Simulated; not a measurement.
# Changing one interface of Cu/hBN/Cu

The clean Cu/hBN/Cu junction against two with a changed interface. Both electrodes are Cu fcc(111); the barrier is hBN sheets (three sheets in the relaxed core). In the first transport cell, after relaxation, the nearest pair of electrode and barrier is Cu–N at 2.96 Å, along the normal, too long for a bond, at the lower face and Cu–N at 2.94 Å, along the normal, too long for a bond, at the upper one. A gap without bonds adds to the barrier. Added layers are forced onto the same net, whatever their own spacing. All share a net of side 2.567 Å, which strains the lower electrode by +0.0 % and the barrier by +2.3 %, against typed lattice constants near PBE's. The first steps treat the bulk electrodes alone.

Program: an electronic-structure code. Level of theory: PBE+D3(BJ) DFT, plane waves, PAW files, in the first sound run; inputs show where later runs differ. Results are calculated unless marked as measured.

Report form: the programs' logs are mostly left out.

**1. The structure**

Symmetry: Fm-3m, No. 225, cubic system. The conventional cell has a = 3.630 Å, b = 3.630 Å, c = 3.630 Å, α = 90.00°, β = 90.00°, γ = 90.00°. Nearest to Cu lie 12 Cu at 2.57 Å.

**2. The strained electrode**

The electrode is held to the junction's net and relaxed along the normal; its spacing is used for the ideal lead layers.

File input.yaml:

```yaml
crystal:
  lattice:
    - [2.567, 0.0, 0.0]
    - [-1.2835, 2.2230872115, 0.0]
    - [0.0, 0.0, 6.2869974147]
  atoms:
    - { symbol: Cu, position: [0.0, 0.0, 0.0] }
    - { symbol: Cu, position: [0.3333333333, 0.6666666667, 0.3333333333] }
    - { symbol: Cu, position: [0.6666666667, 0.3333333333, 0.6666666667] }
kpoints:
  mp_grid: { grid: [18, 18, 5] }
scf:
  occupations: { method: fermi_dirac, width: 0.1 }
  max_iter: 150
hamiltonian:
  xc: pbe
  dispersion: d3bj
relax:
  f_tol: 0.01
  max_steps: 40
  cell: { fix: [a, b, angles] }
```

Launch:

```console
$ dft run input.yaml --threads 4 --pin off --max-ram 12288MiB --backend cpu --events-out ev --progress --plain --runs-dir out
```

The job ended after 13 s (4 threads of Arm Neoverse V2, shared host; peak memory 0.46 GiB).

Relaxation path:

```csv
step,energy less that of the first step (eV),largest force component (eV/Å),pressure (GPa),volume (Å³)
1,0.0000,0.0000,-8.03,35.88
2,-0.0208,0.0000,-6.18,35.37
3,-0.0305,0.0000,-3.17,34.67
4,-0.0307,0.0000,-3.60,34.76
5,-0.0307,0.0000,-3.57,34.75
6*,-0.0296,0.0000,-3.53,34.75
7,-0.0296,0.0000,-3.57,34.76
8*,-0.0296,0.0000,-3.57,34.76
```

Relaxation steps marked * repeat the geometry before them on a plane-wave basis chosen anew for their cell, so energy and pressure can jump there.

The run keeps the 36 symmetry operations that it works with, so distortions that break them were not tested.

```csv
cell as run,before,after,change
a (Å),2.567,2.567,-0.0 %
b (Å),2.567,2.567,-0.0 %
c (Å),6.287,6.091,-3.1 %
volume (Å³/atom),11.96,11.59,-3.1 %
```

The relaxed structure:

```xyz
3
Lattice="2.5670 0.0000 0.0000 -1.2835 2.2231 0.0000 0.0000 0.0000 6.0914" Properties=species:S:1:pos:R:3 pbc="T T T"
Cu    0.0000    0.0000    0.0000
Cu    0.0000    1.4821    2.0305
Cu    1.2835    0.7410    4.0609
```

Numbers from this step:

| Item | Value |
| --- | --- |
| free energy | -19877.2946 eV |
| Fermi energy | 17.22 eV |
| pressure | -3.567 GPa |

The cell shrank by 3.1 % in volume.

**3. Relaxation, 14 atoms**

System of this step: Cu/hBN/Cu. The cell holds 14 atoms: 8 Cu, 3 B and 3 N. Cell: a = 2.567 Å, b = 2.567 Å, c = 41.034 Å, α = 90.0°, β = 90.0°, γ = 120.0°. Vacuum lies along c.

The starting distances are typed guesses, too rough for a quantity that is exponential in distance. A short slab in vacuum serves: only the barrier and the layers next to it are taken over, and later cells can add or drop layers in the barrier's middle. The dipole correction removes the field that unlike faces would set up across the vacuum. Dispersion is added because the sheets are held by van der Waals forces.

File input.yaml:

```yaml
crystal:
  lattice:
    - [2.567, 0.0, 0.0]
    - [-1.2835, 2.2230872115, 0.0]
    - [0.0, 0.0, 41.0339948294]
  atoms:
    - { symbol: Cu, position: [0.0, 0.0, 0.1949603014] }
    - { symbol: Cu, position: [0.33333333, 0.66666667, 0.246031756] }
    - { symbol: Cu, position: [0.66666667, 0.33333333, 0.2971032107] }
    - { symbol: Cu, position: [0.0, 0.0, 0.3481746653] }
    - { symbol: B, position: [0.66666667, 0.33333333, 0.4188477745] }
    - { symbol: "N", position: [0.0, 0.0, 0.4188477745] }
    - { symbol: "N", position: [0.66666667, 0.33333333, 0.5] }
    - { symbol: B, position: [0.0, 0.0, 0.5] }
    - { symbol: B, position: [0.66666667, 0.33333333, 0.5811522255] }
    - { symbol: "N", position: [0.0, 0.0, 0.5811522255] }
    - { symbol: Cu, position: [0.0, 0.0, 0.6518253347] }
    - { symbol: Cu, position: [0.33333333, 0.66666667, 0.7028967893] }
    - { symbol: Cu, position: [0.66666667, 0.33333333, 0.753968244] }
    - { symbol: Cu, position: [0.0, 0.0, 0.8050396986] }
kpoints:
  mp_grid: { grid: [12, 12, 1] }
scf:
  occupations: { method: fermi_dirac, width: 0.1 }
  max_iter: 150
hamiltonian:
  xc: pbe
  dispersion: d3bj
efield:
  axis: 3
  dipole_correction: true
relax:
  f_tol: 0.04
  max_steps: 60
output:
  forces: true
```

Elapsed: 33 s, on 4 threads; peak memory 1 GiB; 2.2 min of CPU time.

Relaxation path:

```csv
step,energy less that of the first step (eV),largest force component (eV/Å)
1,0.0000,0.3288
2,-0.0466,0.2347
3,-0.0695,0.0230
4,-0.0695,0.0230
```

The run keeps the 6 symmetry operations that it works with, so distortions that break them were not tested.

The atoms that moved most (Å):

```csv
atom,dx,dy,dz,length
Cu14,0.000,0.000,-0.156,0.156
Cu1,0.000,0.000,0.146,0.146
Cu13,0.000,0.000,-0.099,0.099
Cu2,0.000,0.000,0.089,0.089
Cu4,0.000,0.000,-0.062,0.062
Cu11,0.000,0.000,0.052,0.052
B9,0.000,0.000,0.024,0.024
Cu12,0.000,0.000,-0.021,0.021
```

This step gave:

```yaml
free_energy: -54631.1818 eV
fermi_energy: 6.789 eV
work_function_upper_face: 4.752 eV
work_function_lower_face: 4.752 eV
dipole_moment: -4.80e-7 e·Å
dipole_field: -3.71e-7 V/Å
```

The largest force component on a free atom ends at 0.023 eV/Å. The work functions of the outer faces are 4.75 and 4.75 eV.

**4. T(E) of the junction, inserted clean, atomic planes in the barrier 3**

This step: PBE DFT, plane waves, PAW files; ballistic transmission by layer matching between semi-infinite leads.

System of this step: Cu/hBN/Cu. The cell holds 22 atoms: 16 Cu, 3 B and 3 N. Cell: a = 2.567 Å, b = 2.567 Å, c = 54.986 Å, α = 90.0°, β = 90.0°, γ = 120.0°. Regions: left electrode, 8 atoms (8 Cu); barrier, 6 atoms (3 B and 3 N); right electrode, 8 atoms (8 Cu). Vacuum lies along c.

The relaxed core is set between ideal electrode layers (this cell holds 3 atomic planes between the electrodes; where that differs from the relaxed slab, whole periods were copied in or cut out without a new relaxation), which the solver continues as semi-infinite leads. A wide energy window on a coarse mesh (18×18) shows where the Fermi level lies against the barrier's bands; the projected density of states shows how far the metals' states reach in.

File input.yaml:

```yaml
crystal:
  lattice:
    - [2.567, 0.0, 0.0]
    - [-1.2835, 2.2230872115, 0.0]
    - [0.0, 0.0, 54.9856534843]
  atoms:
    - { symbol: Cu, position: [0.66666667, 0.33333333, 0.1273059345] }
    - { symbol: Cu, position: [0.0, 0.0, 0.1642329614] }
    - { symbol: Cu, position: [0.33333333, 0.66666667, 0.2011599883] }
    - { symbol: Cu, position: [0.66666667, 0.33333333, 0.2380870152] }
    - { symbol: Cu, position: [0.0, 0.0, 0.2750140421] }
    - { symbol: Cu, position: [0.33333333, 0.66666667, 0.311941069] }
    - { symbol: Cu, position: [0.66666667, 0.33333333, 0.3488680959] }
    - { symbol: Cu, position: [0.0, 0.0, 0.3856603248] }
    - { symbol: B, position: [0.66666667, 0.33333333, 0.439191022] }
    - { symbol: "N", position: [0.0, 0.0, 0.4394822436] }
    - { symbol: "N", position: [0.66666667, 0.33333333, 0.5004027798] }
    - { symbol: B, position: [0.0, 0.0, 0.5003974212] }
    - { symbol: B, position: [0.66666667, 0.33333333, 0.5610953198] }
    - { symbol: "N", position: [0.0, 0.0, 0.5607968571] }
    - { symbol: Cu, position: [0.0, 0.0, 0.6143485951] }
    - { symbol: Cu, position: [0.33333333, 0.66666667, 0.6511319041] }
    - { symbol: Cu, position: [0.66666667, 0.33333333, 0.688058931] }
    - { symbol: Cu, position: [0.0, 0.0, 0.7249859579] }
    - { symbol: Cu, position: [0.33333333, 0.66666667, 0.7619129848] }
    - { symbol: Cu, position: [0.66666667, 0.33333333, 0.7988400117] }
    - { symbol: Cu, position: [0.0, 0.0, 0.8357670386] }
    - { symbol: Cu, position: [0.33333333, 0.66666667, 0.8726940655] }
kpoints:
  mp_grid: { grid: [12, 12, 1] }
scf:
  occupations: { method: fermi_dirac, width: 0.1 }
  max_iter: 150
hamiltonian:
  xc: pbe
output:
  transmission:
    kmesh: [18, 18]
    e_range: [-2, 3]
    de: 0.1
    leads: [[3, 4], [18, 19]]
  dos: { projected: true, e_range: [-6, 5], de: 0.05 }
  write_potential: true
  write_density: true
  volumetric_format: npy
```

Run time: 89 s. Hardware: 4 threads; peak memory 2.2 GiB.

This step gave:

| Item | Value |
| --- | --- |
| free energy | -107627.8504 eV |
| Fermi energy | 10.34 eV |
| level to which the leads are filled | 0 eV from the Fermi level |
| transmission at the Fermi level (a spin, zone mean) | 1.77e-4 |
| channels of the lower lead | 0.8241 |
| channels of the upper lead | 0.8241 |
| potential step in the lower lead | 20.1 meV |
| potential step in the upper lead | 18.1 meV |

One spin. The transmission, zone mean by energy, zero at the Fermi level:

```csv
energy (eV),"transmission, zone mean"
-2.00,7.4e-4
-1.80,7.0e-4
-1.70,8.7e-4
-1.50,2.2e-4
-1.30,1.6e-4
-1.10,1.5e-4
-1.00,1.4e-4
-0.80,1.4e-4
-0.60,1.5e-4
-0.40,1.5e-4
-0.30,1.5e-4
-0.10,1.7e-4
0.00,1.8e-4
0.10,1.8e-4
0.20,1.7e-4
0.40,1.8e-4
0.60,2.1e-4
0.80,2.8e-4
0.90,3.3e-4
1.10,3.4e-4
1.30,5.9e-4
1.40,6.8e-4
1.60,0.00156
1.80,0.0134
2.00,0.0116
2.10,0.0216
2.30,0.107
2.50,0.119
2.60,0.166
2.70,0.139
2.80,0.127
3.00,0.157
```

One spin. Table of open channels, zone mean by energy, zero at the Fermi level:

```csv
energy (eV),lower lead,upper lead
-2.00,1.63,1.70
-1.80,1.98,1.94
-1.70,2.13,2.15
-1.50,0.781,0.781
-1.30,0.577,0.577
-1.10,0.623,0.623
-1.00,0.679,0.679
-0.80,0.713,0.713
-0.60,0.75,0.75
-0.40,0.824,0.824
-0.30,0.806,0.806
-0.10,0.824,0.824
0.00,0.824,0.824
0.10,0.824,0.824
0.20,0.824,0.824
0.40,0.843,0.843
0.60,0.880,0.880
0.80,0.880,0.880
0.90,0.880,0.880
1.10,0.843,0.843
1.30,0.843,0.843
1.40,0.824,0.824
1.60,0.833,0.833
1.80,0.870,0.870
2.00,0.815,0.815
2.10,0.778,0.778
2.30,0.759,0.759
2.50,0.741,0.741
2.70,0.722,0.722
2.80,0.685,0.685
3.00,0.685,0.685
```

Transmission over k1 and k2. At 0.0000 eV from the Fermi level.

Ten even steps from '0' (0.00 × 1e-3) to '9' (1.66 × 1e-3):
```
000000000000000000
000000000000000000
000000000000000000
000001111000000000
000011222110000000
000012466421000000
000012699962100000
000012690096210000
000001490009410000
000001269009621000
000000126999621000
000000012466421000
000000001122211000
000000000011110000
000000000000000000
000000000000000000
000000000000000000
000000000000000000
```
Columns: k1 (b1) from -0.5 to 0.444; rows upwards: k2 (b2) from -0.5 to 0.444.

Open channels of the lower lead over k1 and k2. At 0.0000 eV from the Fermi level.

Values, 12 rows by 16 columns, each cell a mean:
```
1.00 1.00 1.00 1.00 1.00 1.00 1.00 1.00 1.00 1.00 0.67 0.00 0.00 0.00 0.00 0.59
1.00 1.00 1.00 1.00 1.00 1.00 1.00 1.00 1.00 1.00 0.89 0.37 0.00 0.00 0.00 0.00
1.00 1.00 1.00 1.00 1.00 1.00 1.00 1.00 1.00 1.00 1.00 1.00 0.63 0.11 0.00 0.00
1.00 1.00 1.00 1.00 1.00 1.00 1.00 1.00 1.00 1.00 1.00 1.00 1.00 0.78 0.15 0.00
1.00 1.00 1.00 1.00 1.00 1.00 1.00 0.70 0.70 1.00 1.00 1.00 1.00 1.00 1.00 1.00
1.00 1.00 1.00 1.00 1.00 1.00 1.00 0.11 0.04 0.48 1.00 1.00 1.00 1.00 1.00 1.00
1.00 1.00 1.00 1.00 1.00 1.00 1.00 1.00 0.33 0.48 1.00 1.00 1.00 1.00 1.00 1.00
0.93 0.33 0.56 1.00 1.00 1.00 1.00 1.00 1.00 1.00 1.00 1.00 1.00 1.00 1.00 1.00
0.89 0.00 0.00 0.30 0.85 1.00 1.00 1.00 1.00 1.00 1.00 1.00 1.00 1.00 1.00 1.00
0.89 0.00 0.00 0.00 0.19 0.78 1.00 1.00 1.00 1.00 1.00 1.00 1.00 1.00 1.00 1.00
0.93 0.26 0.00 0.00 0.00 0.00 0.78 1.00 1.00 1.00 1.00 1.00 1.00 1.00 1.00 1.00
1.00 0.93 0.67 0.67 0.67 0.67 0.93 1.00 1.00 1.00 1.00 1.00 1.00 1.00 1.00 1.00
```
Columns: k1 (b1) from -0.5 to 0.444; rows upwards: k2 (b2) from -0.5 to 0.444.

Projected DOS an atom over height of the atomic layer and energy from the Fermi level. Layers: Cu Cu Cu Cu Cu Cu Cu Cu BN BN BN Cu Cu Cu Cu Cu Cu Cu Cu; projections on atoms miss part of the total, and the computed bands can run out at the top of the range; a column is the mean of 2 neighbouring layers, the last of those left over.

Ten even steps from '_' (0.00 states/eV) to '@' (5.03 states/eV), each cell a mean:
```
____________________
____________________
____________________
____________________
____________________
____________________
____________________
____________________
____________________
____________________
____________________
____________________
........____........
@@####%%__==%%##%%@@
********__--******##
%%****%%__==******@@
==****++__::******==
----==--__::======--
--====--__..======::
..::::..__..::::::..
__....______......__
____________________
```
Columns: height of the atomic layer (Å) from 8.02 to 48.0 (not evenly spaced); rows upwards: energy from the Fermi level (eV) from -6 to 5.

At the Fermi level the transmission is 1.8e-4, as a zone mean for one spin on this coarse mesh. At the Fermi level the layers of this cell's barrier hold from 0.0014 to 0.018 states an eV and atom. In the worse lead the potential repeats within 20 meV, which the program lets pass.

**5. Conductance, inserted clean, atomic planes in the barrier 3**

The conductance needs T(E) within ten thermal energies of the Fermi level, on steps under 1.5 kT, and a finer mesh (36×36), since the current can rest on few wavevectors.

Changes to input.yaml since step 4:

```diff
@@ -37,9 +37,5 @@
   transmission:
-    kmesh: [18, 18]
-    e_range: [-2, 3]
-    de: 0.1
+    kmesh: [36, 36]
+    e_range: [-0.26, 0.27]
+    de: 0.0375
     leads: [[3, 4], [18, 19]]
-  dos: { projected: true, e_range: [-6, 5], de: 0.05 }
-  write_potential: true
-  write_density: true
-  volumetric_format: npy
```

Run time: 84 s. Hardware: 4 threads; peak memory 1.9 GiB.

This step gave:

```yaml
transmission_at_the_fermi_level_a_spin_zone_mean: 1.67e-4
channels_of_the_lower_lead: 0.8218
channels_of_the_upper_lead: 0.8310
ballistic_conductance_of_the_lower_lead: 1.12e15 S/m²
ballistic_conductance_of_the_upper_lead: 1.12e15 S/m²
junction_conductance: 2.26e11 S/m²
error_estimates_by_source_in_the_log_s_order: 0, 0, 7.4, 3.6, 0.5 %
resistance_area_product_beyond_the_leads: 4.414 Ω um²
```

One spin. Table of transmission, zone mean by energy, zero at the Fermi level:

```csv
energy (eV),"transmission, zone mean"
-0.260,1.6e-4
-0.223,1.6e-4
-0.185,1.6e-4
-0.147,1.6e-4
-0.110,1.6e-4
-0.072,1.6e-4
-0.035,1.6e-4
0.003,1.7e-4
0.040,1.7e-4
0.077,1.7e-4
0.115,1.8e-4
0.152,1.8e-4
0.190,1.8e-4
0.228,1.8e-4
0.265,1.8e-4
```

One spin. The open channels, zone mean by energy, zero at the Fermi level:

```csv
energy (eV),lower lead,upper lead
-0.260,0.799,0.799
-0.223,0.799,0.799
-0.185,0.799,0.799
-0.147,0.799,0.799
-0.110,0.799,0.799
-0.072,0.803,0.803
-0.035,0.812,0.812
0.003,0.822,0.831
0.040,0.836,0.836
0.077,0.836,0.836
0.115,0.836,0.836
0.152,0.836,0.836
0.190,0.836,0.836
0.228,0.840,0.840
0.265,0.840,0.840
```

Transmission over k1 and k2. At 0.0025 eV from the Fermi level; zeros and values more than six decades under the largest are shown at that floor.

log10 of the mean of each cell; the least values stand at a floor. Values, 12 rows by 16 columns:
```
-4.8 -4.9 -5.5 -5.4 -5.1 -5.1 -5.2 -5.0 -4.8 -5.1 -6.3 -7.6 -8.8 -7.4 -6.4 -5.6
-5.1 -5.5 -4.7 -4.3 -4.2 -4.1 -4.2 -4.4 -4.8 -5.2 -5.4 -6.6 -8.8 -8.8 -8.8 -6.6
-5.7 -4.9 -4.2 -3.9 -3.7 -3.6 -3.6 -3.7 -3.9 -4.2 -4.7 -5.6 -6.4 -8.8 -8.8 -8.8
-5.6 -4.7 -4.1 -3.8 -3.5 -3.2 -3.1 -3.2 -3.4 -3.6 -4.0 -4.4 -5.4 -5.8 -7.6 -7.2
-5.1 -5.0 -4.2 -3.7 -3.4 -3.0 -2.9 -3.0 -2.9 -3.1 -3.5 -3.8 -4.4 -5.2 -5.2 -5.7
-4.8 -5.2 -4.4 -3.9 -3.5 -3.1 -3.0 -5.0 -4.2 -3.0 -3.0 -3.5 -3.9 -4.4 -5.2 -4.8
-5.0 -4.9 -5.1 -4.2 -3.7 -3.3 -3.0 -3.1 -4.4 -3.4 -2.9 -3.2 -3.6 -4.1 -4.8 -5.0
-5.4 -5.9 -5.4 -5.0 -4.2 -3.8 -3.4 -3.1 -2.9 -2.9 -3.0 -3.2 -3.6 -3.9 -4.4 -5.4
-5.8 -8.8 -8.1 -5.9 -5.1 -4.4 -3.9 -3.6 -3.4 -3.3 -3.3 -3.4 -3.7 -4.0 -4.4 -5.4
-5.7 -8.8 -8.8 -8.8 -6.2 -5.5 -4.8 -4.3 -4.0 -3.8 -3.8 -3.8 -3.9 -4.2 -4.6 -5.7
-5.3 -8.8 -8.8 -8.8 -8.8 -6.1 -5.2 -5.1 -5.0 -4.6 -4.4 -4.4 -4.5 -4.8 -5.4 -5.0
-5.0 -5.3 -5.5 -5.9 -6.0 -5.7 -5.3 -4.9 -4.8 -5.0 -5.4 -5.5 -5.6 -5.5 -5.0 -4.8
```
Columns: k1 (b1) from -0.5 to 0.472; rows upwards: k2 (b2) from -0.5 to 0.472.

G = 2.3e11 S/m² (1/G = 4.42 Ω µm²). The largest error estimate is 7.4 %, from the mesh across the current. In the worse lead the potential repeats within 20 meV, which the program lets pass. By hand, Landauer's formula with T at one energy: G = (e²/h) ΣT / A = 3.874e-5 S × 3.3e-4 / 5.707 Å² = 2.3e11 S/m², with T summed over both spins. The printed value averages T over the Fermi window and is 1.0 times this.

(Part 1 of 3 ends here.)

[Logs are printed without paths, hosts, clocks, repeated set-up lines and the standing remarks that a program may print on its own settings, such as how far it seeks lower states.]

[Hosts, paths, dates, database ids (printed as entryN), source tags and the programs' standing remarks are cut or masked in the printed files.]
